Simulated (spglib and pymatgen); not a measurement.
SrBeF4 in P2₁/c

Space group P2₁/c (No. 14); a = 5.3487 Å, b = 8.1820 Å, c = 8.5632 Å, α = 90.00°, β = 127.64°, γ = 90.00°

| atom | site | symmetry | x | y | z |
|---|---|---|---|---|---|
| Sr | 4e | 1 | 0.0296 | 0.6925 | 0.3300 |
| Be | 4e | 1 | 0.4307 | 0.4537 | 0.1845 |
| F | 4e | 1 | 0.2098 | 0.9119 | 0.1771 |
| F | 4e | 1 | 0.5891 | 0.1224 | 0.4024 |
| F | 4e | 1 | 0.2400 | 0.3175 | 0.0306 |
| F | 4e | 1 | 0.2976 | 0.4582 | 0.3029 |

Task: Do the factor-group analysis of the Γ-point phonons.

Result: Point group 2/m, 24 atoms in the primitive cell, 72 modes. Γ = 18Ag + 18Bg + 18Au + 18Bu. Acoustic: Au + 2Bu. IR active: 17Au + 16Bu. Raman active: 18Ag + 18Bg. Silent: none. (Labels as in phonopy's character tables, standard setting.)

Structure: Materials Project mp-9726, relaxed with DFT. Worked out with spglib and pymatgen to 0.01 Å.
